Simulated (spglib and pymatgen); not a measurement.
## GdHO$_{2}$: a form to analyse

An unreduced description of a crystal follows.

```yaml
crystal:
  lattice:
    - [0.87085, 0.78845, 5.59065]
    - [-5.60128, 0.80760, 2.61483]
    - [-1.28625, -2.94970, -1.84428]
  atoms:
    - { symbol: Gd, position: [0.10273, 0.75548, 0.83222] }
    - { symbol: Gd, position: [0.38819, 0.13632, 0.61768] }
    - { symbol: H, position: [0.64966, 0.52403, 0.87915] }
    - { symbol: H, position: [0.84126, 0.36777, 0.57075] }
    - { symbol: O, position: [0.05334, 0.38429, 0.78283] }
    - { symbol: O, position: [0.96219, 0.99400, 0.19168] }
    - { symbol: O, position: [0.52873, 0.89780, 0.25822] }
    - { symbol: O, position: [0.43758, 0.50751, 0.66707] }
```

Task: Find the space group, the conventional cell and the occupied Wyckoff positions.

Result: Monoclinic, point group 2/m, Pearson symbol mP8; the primitive cell holds 8 atoms. Sites, in one of the equivalent choices of origin:

Space group P2₁/m (No. 11); a = 4.345 Å, b = 3.709 Å, c = 6.082 Å, α = γ = 90.00°, β = 108.77°

| atom | site | symmetry | x | y | z |
|---|---|---|---|---|---|
| Gd | 2e | m | 0.3331 | 0.7500 | 0.1904 |
| H | 2e | m | 0.0177 | 0.2500 | 0.4219 |
| O | 2e | m | 0.2352 | 0.2500 | 0.9519 |
| O | 2e | m | 0.2463 | 0.2500 | 0.4384 |

The structure is the DFT-relaxed one (GGA, GGA+U or r2SCAN) of Materials Project entry mp-625147. (spglib and pymatgen; tolerance 0.01 Å.)
